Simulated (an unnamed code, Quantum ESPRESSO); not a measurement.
# Ta2NO2 MXene, 1 layer in an electric field, part 6 of 6

How does Ta2NO2 MXene, 1 layer respond to a gate-like field without added charge?

Quantum ESPRESSO 7.5; plane-wave DFT, RPBE, GBRV ultrasoft pseudopotentials made under PBE; geometry and cross-check by the unnamed code with PAW datasets.

So far. Step 14 (Density by pp.x): The density integrates to 43.000 electrons, as the 43 of the input ask. Step 19 (Cross-check with the unnamed code: field 0.1 V/Å): At 0.1 V/Å the unnamed code's dipole is 0.0259 e Å against 0.0260 from pw.x, under another functional.

### Step 22. Ground state, with mixing_mode = local-TF, mixing_beta = 0.7, electron_maxstep = 80 and nosym = True

A sensitivity test on the input.

Level of this step: plane-wave DFT, RPBE, GBRV ultrasoft pseudopotentials made under PBE (Quantum ESPRESSO 7.5). input_dft overrides the functional of the files.

The input, f1.w0.in:

```
&control
  prefix = 'f1.w0'
  outdir = './out'
  pseudo_dir = './pseudo'
  calculation = 'scf'
  tprnfor = .true.
  tefield = .true.
  dipfield = .true.
/
&system
  ibrav = 0
  nat = 5
  ntyp = 3
  ecutwfc = 40
  ecutrho = 200
  input_dft = 'rpbe'
  occupations = 'smearing'
  smearing = 'fd'
  degauss = 0.004
  edir = 3
  emaxpos = 0.97
  eopreg = 0.04
  eamp = 0.00194469
  nosym = .true.
/
&electrons
  conv_thr = 1e-09
  mixing_beta = 0.7
  electron_maxstep = 80
  mixing_mode = 'local-TF'
/
ATOMIC_SPECIES
  O   15.9990  o_pbe_v1.2.uspp.F.UPF
  Ta  180.9479  ta_pbe_v1.uspp.F.UPF
  N   14.0070  n_pbe_v1.2.uspp.F.UPF
CELL_PARAMETERS angstrom
  3.13608604538426 -0.00000000000000 -0.00000000000000
  -1.56804302269213 2.71593018375665 -0.00000000000000
  -0.00000000000000 -0.00000000000000 21.92168877410000
ATOMIC_POSITIONS crystal
  O   0.333333333333 0.666666666667 0.396313481569
  Ta  0.666666666667 0.333333333333 0.445657718665
  N   0.000000000000 -0.000000000000 0.500000000648
  Ta  0.333333333333 0.666666666667 0.554342281871
  O   0.666666666667 0.333333333333 0.603686517246
K_POINTS automatic
  12 12 1 0 0 0
```

Run with:

```
$ OMP_NUM_THREADS=1 mpirun -n 4 pw.x -nk 4 -in f1.w0.in > f1.w0.out
```

The log of the run:

```text
[banner, memory and clock lines left out]
Program PWSCF v.7.5 starts
[citation notice left out]

[...]
bravais-lattice index     =            0
     lattice parameter (alat)  =       5.9263  a.u.
     unit-cell volume          =    1260.0193 (a.u.)^3
     number of atoms/cell      =            5
     number of atomic types    =            3
     number of electrons       =        43.00
     number of Kohn-Sham states=           26
     kinetic-energy cutoff     =      40.0000  Ry
     charge density cutoff     =     200.0000  Ry
     scf convergence threshold =      1.0E-09
     mixing beta               =       0.7000
     number of iterations used =            8  local-TF  mixing
     Exchange-correlation= RPBE
                           (   1   4  44   4   0   0   0)

[...]
PseudoPot. # 1 for O  read from file:
     ./pseudo/o_pbe_v1.2.uspp.F.UPF
     Pseudo is Ultrasoft + core correction, Zval =  6.0
     Generated by new atomic code, or converted to UPF format
     Using radial grid of  737 points,  5 beta functions with:
                l(1) =   0
                l(2) =   0
                l(3) =   1
                l(4) =   1
                l(5) =   2
     Q(r) pseudized with  8 coefficients,  rinner =    0.900   0.900   0.900
                                                       0.900   0.900

     PseudoPot. # 2 for Ta read from file:
     ./pseudo/ta_pbe_v1.uspp.F.UPF
     Pseudo is Ultrasoft + core correction, Zval = 13.0
     Generated by new atomic code, or converted to UPF format
     Using radial grid of  921 points,  7 beta functions with:
                l(1) =   0
                l(2) =   0
                l(3) =   1
                l(4) =   1
                l(5) =   2
                l(6) =   2
                l(7) =   3
     Q(r) pseudized with  6 coefficients,  rinner =    1.300   1.300   1.300
                                                       1.300   1.300   1.300
                                                       1.300

     PseudoPot. # 3 for N  read from file:
     ./pseudo/n_pbe_v1.2.uspp.F.UPF
     Pseudo is Ultrasoft + core correction, Zval =  5.0
     Generated by new atomic code, or converted to UPF format
     Using radial grid of  729 points,  4 beta functions with:
                l(1) =   0
                l(2) =   0
                l(3) =   1
                l(4) =   1
     Q(r) pseudized with  8 coefficients,  rinner =    0.900   0.900   0.900

     atomic species   valence    mass     pseudopotential
     O                 6.00    15.99900     O ( 1.00)
     Ta               13.00   180.94790     Ta( 1.00)
     N                 5.00    14.00700     N ( 1.00)

     No symmetry found

[...]
number of k points=    74  Fermi-Dirac smearing, width (Ry)=  0.0040
[...]
Dense  grid:    60205 G-vectors     FFT dimensions: (  27,  27, 192)

     Smooth grid:    42917 G-vectors     FFT dimensions: (  24,  24, 180)

     Initial potential from superposition of free atoms

     starting charge      42.9978, renormalised to      43.0000

     negative rho (up, down):  1.851E-01 0.000E+00

     Adding external electric field

     Computed dipole along edir(3) :
        Dipole               -0.0000 Ry au,         -0.0000 Debye
        Dipole field         -0.0000 Ry au,

        E field amplitude [Ha a.u.]:  1.9447E-03
        Potential amp.        0.1547 Ry
        Total length         39.7689 bohr

     Starting wfcs are   38 randomized atomic wfcs

     Self-consistent Calculation

     iteration #  1     ecut=    40.00 Ry     beta= 0.70
     Davidson diagonalization with overlap
     ethr =  1.00E-02,  avg # of iterations =  2.0

     negative rho (up, down):  1.840E-01 0.000E+00

     Adding external electric field

     Computed dipole along edir(3) :
        Dipole                0.0025 Ry au,          0.0063 Debye
        Dipole field          0.0000 Ry au,

        E field amplitude [Ha a.u.]:  1.9447E-03
        Potential amp.        0.1527 Ry
        Total length         39.7689 bohr

     total energy              =    -368.76616334 Ry
     estimated scf accuracy    <       1.57421416 Ry

     iteration #  2     ecut=    40.00 Ry     beta= 0.70
[...]
negative rho (up, down):  1.886E-01 0.000E+00

[...]
Dipole                0.0057 Ry au,          0.0145 Debye
[...]
E field amplitude [Ha a.u.]:  1.9447E-03
[...]
total energy              =    -369.02858055 Ry
     estimated scf accuracy    <       0.07115037 Ry

     iteration #  3     ecut=    40.00 Ry     beta= 0.70
[...]
negative rho (up, down):  1.937E-01 0.000E+00

[...]
Dipole                0.0100 Ry au,          0.0253 Debye
[...]
E field amplitude [Ha a.u.]:  1.9447E-03
[...]
total energy              =    -369.04492914 Ry
     estimated scf accuracy    <       0.03793978 Ry

     iteration #  4     ecut=    40.00 Ry     beta= 0.70
[...]
negative rho (up, down):  1.956E-01 0.000E+00

[...]
Dipole                0.0170 Ry au,          0.0431 Debye
[...]
E field amplitude [Ha a.u.]:  1.9447E-03
[...]
total energy              =    -369.04956996 Ry
     estimated scf accuracy    <       0.00961686 Ry

     iteration #  5     ecut=    40.00 Ry     beta= 0.70
[...]
negative rho (up, down):  1.955E-01 0.000E+00

[...]
Dipole                0.0226 Ry au,          0.0574 Debye
[...]
E field amplitude [Ha a.u.]:  1.9447E-03
[...]
total energy              =    -369.05088737 Ry
     estimated scf accuracy    <       0.00159938 Ry

     iteration #  6     ecut=    40.00 Ry     beta= 0.70
[...]
negative rho (up, down):  1.953E-01 0.000E+00

[...]
Dipole                0.0362 Ry au,          0.0921 Debye
[...]
E field amplitude [Ha a.u.]:  1.9447E-03
[...]
total energy              =    -369.05039139 Ry
     estimated scf accuracy    <       0.00217677 Ry

[...]
iteration # 18     ecut=    40.00 Ry     beta= 0.70
[...]
negative rho (up, down):  1.962E-01 0.000E+00

[...]
Dipole                0.0489 Ry au,          0.1244 Debye
[...]
E field amplitude [Ha a.u.]:  1.9447E-03
[...]
total energy              =    -369.05065495 Ry
     estimated scf accuracy    <          2.2E-09 Ry

     iteration # 19     ecut=    40.00 Ry     beta= 0.70
[...]
negative rho (up, down):  1.962E-01 0.000E+00

[...]
Dipole                0.0490 Ry au,          0.1245 Debye
[...]
E field amplitude [Ha a.u.]:  1.9447E-03
[...]
total energy              =    -369.05065495 Ry
     estimated scf accuracy    <          6.5E-09 Ry

     iteration # 20     ecut=    40.00 Ry     beta= 0.70
[...]
negative rho (up, down):  1.962E-01 0.000E+00

[...]
Dipole                0.0490 Ry au,          0.1245 Debye
[...]
E field amplitude [Ha a.u.]:  1.9447E-03
[...]
total energy              =    -369.05065495 Ry
     estimated scf accuracy    <          1.6E-09 Ry

     iteration # 21     ecut=    40.00 Ry     beta= 0.70
[...]
negative rho (up, down):  1.962E-01 0.000E+00

[...]
Dipole                0.0490 Ry au,          0.1245 Debye
[...]
E field amplitude [Ha a.u.]:  1.9447E-03
[...]
End of self-consistent calculation

          k = 0.0000 0.0000 0.0000 (  5285 PWs)   bands (ev):

   -68.2810 -68.2352 -35.0961 -34.5619 -34.5619 -34.5386 -34.4916 -34.4916
   -18.7578 -18.3252 -15.5709  -7.4381  -6.2193  -6.2193  -4.2936  -4.2936
    -4.2712  -2.5225  -2.3840  -2.3840   0.2478   0.2478   1.0979   2.8970
     2.8970   3.4364

          k = 0.0000 0.0962 0.0000 (  5325 PWs)   bands (ev):

   -68.2780 -68.2337 -35.0829 -34.6328 -34.5757 -34.5341 -34.5106 -34.4962
   -18.6686 -18.2912 -15.6216  -7.3540  -6.2244  -6.1446  -4.5055  -4.2505
    -4.1185  -2.8941  -2.6063  -2.3424   0.2616   0.5357   1.1395   2.9824
     3.0032   3.4898

[...]
the Fermi energy is     1.5085 ev

!    total energy              =    -369.05065495 Ry
     estimated scf accuracy    <          1.1E-11 Ry
     smearing contrib. (-TS)   =      -0.00130225 Ry
     internal energy E=F+TS    =    -369.04935270 Ry

     The total energy is F=E-TS. E is the sum of the following terms:
     one-electron contribution =   -3003.92533685 Ry
     hartree contribution      =    1503.06849420 Ry
     xc contribution           =    -104.88132645 Ry
     ewald contribution        =    1236.68898299 Ry
     electric field correction =      -0.00016659 Ry

     convergence has been achieved in  21 iterations

     negative rho (up, down):  1.962E-01 0.000E+00

     Forces acting on atoms (cartesian axes, Ry/au):

     atom    1 type  1   force =    -0.00000000   -0.00000000   -0.01065351
     atom    2 type  2   force =    -0.00000000    0.00000000    0.00232884
     atom    3 type  3   force =     0.00000000   -0.00000000   -0.00006426
     atom    4 type  2   force =     0.00000000   -0.00000000    0.00053148
     atom    5 type  1   force =    -0.00000000    0.00000000    0.00785745

     Total force =     0.013452     Total SCF correction =     0.000021

[...]
```

Beside the run it was changed from:

```
                     quantity   this run  unchanged run  difference
dipole along the normal (e·Å)    0.02592        0.02596     -4.2e-5
             free energy (eV)  -5021.190      -5021.190           0
               SCF iterations         21             11
```

The free energy moves by +0 meV an atom.

This run starts from superposed atoms, the unchanged one from a saved density, so their iteration counts don't compare.

The physical values in this table move by up to 0.16 %.

### Step 23. Worked from the printed numbers

α = Δp/E = (0.02596 − (0.00000)) e Å / 0.1 V/Å = 0.2596 e Å²/V; times e/(4πε₀) = 14.40 V Å this is 3.738 Å³. With A = 8.517 Å², 4πα/A = 5.516 Å.

### Step 24. Outcome

```
polarisability along the normal, a cell : 3.74 Å³
sheet polarisability 4πα/A              : 5.52 Å
dipole without a field                  : 0 e·Å
```

In words: The sheet answers a field with a polarisability of 3.74 Å³ a cell, or 4πα/A = 5.52 Å (RPBE, GBRV ultrasoft (made under PBE)). In pw.x the dipole follows the field linearly over the range tried. A perfect conductor 5.52 Å thick would screen alike; the outer atoms lie 4.55 Å apart. At 0.1 V/Å the sheet takes 0.552 eV off the potential drop. Quantum ESPRESSO and the unnamed code give 3.738 and 3.736 Å³ for the polarisability (pw.x from 0 and 0.1 V/Å, the unnamed code from ±0.1 V/Å, under PBE), which agree. The ions stay at their zero-field places, so this is the electrons' response alone. Without a field the sheet has no gap. Spin-orbit coupling is left out; depending on the atoms that carry the levels of interest, it can split and shift them by tenths of an eV to an eV or more. The runs have no spin polarisation although the electron count is odd.

[Logs are printed without paths, hosts, clocks, repeated set-up lines and the standing remarks that a program may print on its own settings, such as how far it seeks lower states.]

[Hosts, paths, dates, database ids (printed as entryN), source tags and the programs' standing remarks are cut or masked in the printed files.]

[Maps of the electrostatic potential energy from the unnamed code leave out the sawtooth potential of an applied field or a dipole correction, so their vacuum need not be flat; planar profiles and work functions include it.]
